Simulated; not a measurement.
DFT, PBE, plane waves, its soft PAW files of 3 December: Al(111) slab of 6 layers, 1x1, atoms displaced (Al6), unrelaxed, 6 atoms. Basis and mesh were picked for this test and aren't claimed converged.

```yaml
cell: 2.86, 2.86, 31.69 Å; 90, 90, 60°
distance_to_the_nearest_atom: 2.79 to 2.84 Å
task: single point
k mesh: 10×10×1
hamiltonian.xc: pbe
kind_of_files: paw
scf.occupations.method: fermi_dirac
scf.occupations.width: 0.2 eV
output.forces: true
binding of workers (--pin): off
k-point pools (--kpoint-pools): 1
memory maximum (--max-ram): 8GiB
accuracy: medium (default)
basis.precision: auto (default)
basis.xc_grid: 2 (default)
scf.eigensolver.kind: auto (default)
scf.convergence.dr2_threshold: 1e-07 (default)
scf.lower_state_search: light (default)
k-points after symmetry: 52
bands_at_the_start: 16
electrons: 18
plane waves at Γ: 4425
cutoff (eV): 420
FFT grid: 20×20×216
symmetry_operations: 1
```

Settings of this run: scf.mixing.algorithm = auto, scf.mixing.preconditioner = kerker, scf.algorithm = auto; 4 threads.

| iteration | dr2 (eV) | Hψ |
|---|---|---|
| 1 | 7.08e0 | 6413 |
| 2 | 2.53e0 | 1272 |
| 3 | 3.79e-1 | 1345 |
| 4 | 2.19e-1 | 895 |
| 5 | 1.30e-1 | 956 |
| 6 | 5.31e-2 | 1067 |
| 7 | 4.32e-2 | 1069 |
| 8 | 3.29e-2 | 935 |
| 9 | 2.43e-2 | 952 |
| 10 | 1.55e-2 | 1068 |
| 11 | 1.26e-2 | 989 |
| 12 | 8.34e-3 | 950 |
| 13 | 3.43e-3 | 949 |
| 14 | 1.07e-3 | 1082 |
| 15 | 1.49e-4 | 1415 |
| 16 | 7.74e-6 | 1170 |
| 17 | 1.22e-6 | 1625 |
| 18 | 4.74e-7 | 1420 |
| 19 | 2.77e-7 | 1083 |
| 20 | 2.11e-7 | 867 |
| 21 | 1.65e-7 | 867 |
| 22 | 1.02e-7 | 914 |
| 23 | 1.86e-8 | 2372 |

It converged after 23 SCF iterations.

Task: The cycle is slow. Which setting should be changed?

Result: This is not unique; one that fits is scf.mixing.preconditioner = auto (default) (8 SCF iterations) or scf.mixing.preconditioner = ldos (8 SCF iterations) or scf.mixing.preconditioner = local_kerker (10 SCF iterations), all else kept. The other changes of this size gave: scf.mixing.preconditioner = none (19); scf.mixing.preconditioner = kerker_dos (21); scf.mixing.algorithm = broyden (30). In that run the program took: scf.mixing.algorithm MSR1, scf.mixing.preconditioner LDOS, scf.eigensolver.kind band_cg, --slots 4. The first change moves the result by: energy under 0.001 meV/atom, forces (largest component) 0.031 meV/Å. Counts are of single runs.

Keys are those of the program.
